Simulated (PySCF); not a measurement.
Gas-phase reaction: 2 Sb + 2 C3H6 (propylene) + 3 H2 → 2 Sb(CH3)3

Method: PySCF energies plus ideal-gas RRHO corrections (1 bar). † marks an energy on the PBE0/def2-TZVP geometry and frequencies; other levels use their own. MP2 and CCSD(T) freeze the core. Open shells (unrestricted): Sb (multiplicity 4); the rest are closed-shell singlets. Sb: scalar-relativistic def2 core potential, no spin-orbit coupling. MP2 isn't extrapolated to the basis-set limit; its ΔH°(298 K) is -379.7 kJ in def2-SVP and -514.0 kJ in def2-TZVPP. CCSD(T) isn't extrapolated to the basis-set limit. The harmonic model lacks anharmonicity and excited electronic states, which grow with temperature; levels with a mode under 35 cm⁻¹ are left out. Internal rotation in C3H6 (propylene) is treated as a harmonic vibration of one conformer, which makes the entropy rough. Soft modes under 120 cm⁻¹ make the harmonic entropy rough for Sb(CH3)3.

```json
[
 {"level": "CCSD(T)/def2-SVP†", "ΔE electronic, kJ": "-410", "ΔH°(298 K), kJ": "-356", "ΔS°(298 K), J/K": "-565", "ΔG°(1600 K), kJ": "540"},
 {"level": "MP2/def2-TZVPP†", "ΔE electronic, kJ": "-567", "ΔH°(298 K), kJ": "-514", "ΔS°(298 K), J/K": "-565", "ΔG°(1600 K), kJ": "382"},
 {"level": "PBE/def2-SVP", "ΔE electronic, kJ": "-578", "ΔH°(298 K), kJ": "-526", "ΔS°(298 K), J/K": "-561", "ΔG°(1600 K), kJ": "359"},
 {"level": "PBE0/def2-SVP†", "ΔE electronic, kJ": "-563", "ΔH°(298 K), kJ": "-509", "ΔS°(298 K), J/K": "-565", "ΔG°(1600 K), kJ": "387"},
 {"level": "PBE0/def2-TZVP", "ΔE electronic, kJ": "-591", "ΔH°(298 K), kJ": "-537", "ΔS°(298 K), J/K": "-565", "ΔG°(1600 K), kJ": "359"},
 {"level": "ωB97M-V/def2-TZVP†", "ΔE electronic, kJ": "-588", "ΔH°(298 K), kJ": "-534", "ΔS°(298 K), J/K": "-565", "ΔG°(1600 K), kJ": "362"}
]
```
ΔH° is lowest at PBE0/def2-TZVP and highest at CCSD(T)/def2-SVP†. No reference value is set beside these.
